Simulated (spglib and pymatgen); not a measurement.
Space group I4/mmm (No. 139); a = b = 4.068 Å, c = 9.926 Å, α = β = γ = 90.00°

```csv
atom,site,symmetry,x,y,z
Y,2a,4/mmm,0.0000,0.0000,0.0000
Si,4e,4mm,0.0000,0.0000,0.3780
Ir,4d,-4m2,0.0000,0.5000,0.2500
```

Problem. Expand the sites to the full conventional cell.

Solution. 10 atoms, in fractional coordinates:

```tsv
atom	x	y	z
Y	0.0000	0.0000	0.0000
Y	0.5000	0.5000	0.5000
Si	0.0000	0.0000	0.3780
Si	0.0000	0.0000	0.6220
Si	0.5000	0.5000	0.1220
Si	0.5000	0.5000	0.8780
Ir	0.0000	0.5000	0.2500
Ir	0.0000	0.5000	0.7500
Ir	0.5000	0.0000	0.2500
Ir	0.5000	0.0000	0.7500
```

Structure: Materials Project mp-4653, relaxed with DFT. (spglib and pymatgen; tolerance 0.01 Å.)
